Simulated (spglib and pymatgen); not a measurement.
Space group P6₃mc (No. 186); a = b = 6.2379 Å, c = 10.1055 Å, α = β = 90.00°, γ = 120.00°

| atom | site | symmetry | x | y | z |
|---|---|---|---|---|---|
| K | 2b | 3m. | 0.6667 | 0.3333 | 0.3225 |
| Zn | 2a | 3m. | 0.0000 | 0.0000 | 0.2525 |
| Zn | 6c | .m. | 0.3464 | 0.1732 | 0.0069 |
| Sb | 2b | 3m. | 0.3333 | 0.6667 | 0.1950 |
| O | 2a | 3m. | 0.0000 | 0.0000 | 0.0571 |
| O | 6c | .m. | 0.1784 | 0.3568 | 0.3107 |
| O | 6c | .m. | 0.0236 | 0.5118 | 0.0801 |

**Question.** Which lines does a powder of this crystal give with Ag Kα radiation (λ = 0.560885 Å)?

**Answer.** Simulated powder pattern, Ag Kα, λ = 0.560885 Å (kinematic, ideal powder, no thermal factors, no anomalous dispersion; the 30 strongest lines at most, above 1 %, up to 2θ = 30°):

```json
[
 {"2θ (°)": "6.36", "I/Imax (%)": "9.1", "hkl": "(0002)"},
 {"2θ (°)": "6.75", "I/Imax (%)": "48", "hkl": "(1 0 -1 1)"},
 {"2θ (°)": "10.32", "I/Imax (%)": "27", "hkl": "(1 1 -2 0)"},
 {"2θ (°)": "11.26", "I/Imax (%)": "67", "hkl": "(1 0 -1 3)"},
 {"2θ (°)": "11.92", "I/Imax (%)": "4.7", "hkl": "(2 0 -2 0)"},
 {"2θ (°)": "12.13", "I/Imax (%)": "100", "hkl": "(1 1 -2 2)"},
 {"2θ (°)": "12.34", "I/Imax (%)": "100", "hkl": "(2 0 -2 1)"},
 {"2θ (°)": "12.75", "I/Imax (%)": "20", "hkl": "(0004)"},
 {"2θ (°)": "13.52", "I/Imax (%)": "6.3", "hkl": "(2 0 -2 2)"},
 {"2θ (°)": "14.08", "I/Imax (%)": "14", "hkl": "(1 0 -1 4)"},
 {"2θ (°)": "16.11", "I/Imax (%)": "7.5", "hkl": "(2 1 -3 1)"},
 {"2θ (°)": "16.43", "I/Imax (%)": "7.8", "hkl": "(1 1 -2 4)"},
 {"2θ (°)": "17.92", "I/Imax (%)": "5.7", "hkl": "(3 0 -3 0)"},
 {"2θ (°)": "18.48", "I/Imax (%)": "32", "hkl": "(2 1 -3 3)"},
 {"2θ (°)": "19.03", "I/Imax (%)": "30", "hkl": "(3 0 -3 2)"},
 {"2θ (°)": "19.96", "I/Imax (%)": "49", "hkl": "(2 0 -2 5)"},
 {"2θ (°)": "20.34", "I/Imax (%)": "17", "hkl": "(2 1 -3 4)+(3 0 -3 3)"},
 {"2θ (°)": "20.72", "I/Imax (%)": "51", "hkl": "(2 2 -4 0)"},
 {"2θ (°)": "21.82", "I/Imax (%)": "7.2", "hkl": "(3 1 -4 1)+(1 1 -2 6)"},
 {"2θ (°)": "22.63", "I/Imax (%)": "22", "hkl": "(2 0 -2 6)"},
 {"2θ (°)": "23.20", "I/Imax (%)": "4.7", "hkl": "(1 0 -1 7)"},
 {"2θ (°)": "23.64", "I/Imax (%)": "16", "hkl": "(3 1 -4 3)"},
 {"2θ (°)": "24.19", "I/Imax (%)": "13", "hkl": "(4 0 -4 1)"},
 {"2θ (°)": "24.40", "I/Imax (%)": "17", "hkl": "(2 2 -4 4)"},
 {"2θ (°)": "26.36", "I/Imax (%)": "9.6", "hkl": "(1 0 -1 8)+(3 2 -5 1)"},
 {"2θ (°)": "27.53", "I/Imax (%)": "7.3", "hkl": "(2 1 -3 7)+(4 1 -5 0)"},
 {"2θ (°)": "27.90", "I/Imax (%)": "11", "hkl": "(3 2 -5 3)"},
 {"2θ (°)": "28.28", "I/Imax (%)": "16", "hkl": "(4 1 -5 2)"},
 {"2θ (°)": "28.37", "I/Imax (%)": "7.8", "hkl": "(2 2 -4 6)+(2 0 -2 8)"},
 {"2θ (°)": "28.93", "I/Imax (%)": "13", "hkl": "(4 0 -4 5)"}
]
```

Coordinates from mp-1193473 of the Materials Project (computed, not measured). Worked out with spglib and pymatgen to 0.01 Å.
